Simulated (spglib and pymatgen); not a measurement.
Tb5Tl3: a form to analyse

This cell was written in a non-standard basis with a shifted origin.

```cif
data_Tb10Tl6
_chemical_formula_sum 'Tb10 Tl6'
_space_group_name_H-M_alt 'P 1'
_space_group_IT_number 1
_cell_length_a 9.18107
_cell_length_b 9.18107
_cell_length_c 9.18107
_cell_angle_alpha 96.609
_cell_angle_beta 140.339
_cell_angle_gamma 96.609
loop_
_space_group_symop_operation_xyz
  'x, y, z'
loop_
_atom_site_label
_atom_site_type_symbol
_atom_site_fract_x
_atom_site_fract_y
_atom_site_fract_z
_atom_site_occupancy
Tb1 Tb 0.75825 0.90766 0.26944 1
Tb2 Tb 0.89254 0.74202 0.96951 1
Tb3 Tb 0.59261 0.30780 0.83522 1
Tb4 Tb 0.25825 0.47344 0.33522 1
Tb5 Tb 0.45832 0.47344 0.13515 1
Tb6 Tb 0.92543 0.10773 0.80233 1
Tb7 Tb 0.95832 0.30780 0.46951 1
Tb8 Tb 0.09261 0.74202 0.76944 1
Tb9 Tb 0.42543 0.10773 0.30233 1
Tb10 Tb 0.39254 0.90766 0.63515 1
Tl1 Tl 0.83681 0.43048 0.71370 1
Tl2 Tl 0.92543 0.60773 0.30233 1
Tl3 Tl 0.42543 0.60773 0.80233 1
Tl4 Tl 0.01406 0.10773 0.21370 1
Tl5 Tl 0.51406 0.78498 0.39095 1
Tl6 Tl 0.33681 0.10773 0.89095 1
```

**Question.** Determine the space group and list the independent atoms.

**Answer.** Tetragonal, point group 4/mmm, Pearson symbol tI32; the primitive cell holds 16 atoms. Sites, in one of the equivalent choices of origin:

Space group I4/mcm (No. 140); a = b = 12.2140 Å, c = 6.2292 Å, α = β = γ = 90.00°

```
atom  site  symmetry       x       y       z
----  ----  --------  ------  ------  ------
Tb     16k       m..  0.2171  0.0828  0.0000
Tb      4b      -42m  0.0000  0.5000  0.2500
Tl      8h      m.2m  0.1614  0.3386  0.0000
Tl      4a       422  0.0000  0.0000  0.2500
```

Structure: Materials Project mp-1188772, relaxed with DFT. (spglib and pymatgen; tolerance 0.01 Å.)
